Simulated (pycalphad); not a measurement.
## Phase fractions of Al-68.2Mg (at.%)

All values are pycalphad results on the COST 507 light-alloy database (1999) (1 atm), not direct measurements. The data set is of 1999 and partly superseded. Phase fractions are per mole of atoms. Diffusion is slow at the low end, where real alloys seldom reach equilibrium.

```json
[
 {"T (K)": "725", "liquid": "1.000", "ALMG_GAMMA": "-", "hcp": "-"},
 {"T (K)": "675", "liquid": "-", "ALMG_GAMMA": "0.720", "hcp": "0.280"},
 {"T (K)": "625", "liquid": "-", "ALMG_GAMMA": "0.730", "hcp": "0.270"},
 {"T (K)": "575", "liquid": "-", "ALMG_GAMMA": "0.739", "hcp": "0.261"},
 {"T (K)": "525", "liquid": "-", "ALMG_GAMMA": "0.747", "hcp": "0.253"},
 {"T (K)": "475", "liquid": "-", "ALMG_GAMMA": "0.753", "hcp": "0.247"},
 {"T (K)": "425", "liquid": "-", "ALMG_GAMMA": "0.758", "hcp": "0.242"},
 {"T (K)": "375", "liquid": "-", "ALMG_GAMMA": "0.763", "hcp": "0.237"}
]
```

Database names, with the compositions (at.%) that they take in these runs: ALMG_GAMMA: Mg 59 Al 40.
